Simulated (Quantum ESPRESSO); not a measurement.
## PbS: field gradients at the nuclei

```xyz
8
Lattice="8.5619 0.0000 0.0000 0.0000 4.2727 0.0000 0.0000 0.0000 6.0771" Properties=species:S:1:pos:R:3 pbc="T T T"
Pb     1.0573     3.2045     4.4709
Pb     7.5046     1.0682     1.6062
Pb     3.2237     1.0682     1.4324
Pb     5.3383     3.2045     4.6447
S      7.2635     1.0682     4.8297
S      1.2984     3.2045     1.2474
S      5.5794     3.2045     1.7912
S      2.9826     1.0682     4.2859
```
Geometry: a computed entry of the Materials Project; it was not checked against measured cells. It is PbS in Pnma; whether this form has been observed was not checked. Stability against distortions was not tested.

Computed: field gradients by PBE PAW (JTH datasets; density from pw.x of a modified build of Quantum ESPRESSO, gradients reconstructed from it by a script), 20 Ha, k-mesh 3×5×4 through Γ.

| site | site symmetry | Vzz (a.u.) | η_Q | ∣C_Q∣ (MHz) |
|---|---|---|---|---|
| Pb (atoms 1, 2, 3, 4) | m | -0.299 | 0.68 | – |
| S (atoms 5, 6, 7, 8) | m | -0.072 | 0.04 | 1.14 (³³S) |

Quadrupole moments taken as inputs (sizes, barn, from the tables of PySCF and pymatgen): ³³S 0.0678.

Convention: |Vzz| is the largest principal value, η_Q = (Vxx − Vyy)/Vzz, |C_Q| = |eQVzz/h|. Cores are frozen. Against all-electron runs on small test molecules, this scheme's |Vzz| missed by −3 % on S. Pb had no test against all-electron runs. Spin–orbit coupling is left out, a limit on Pb.
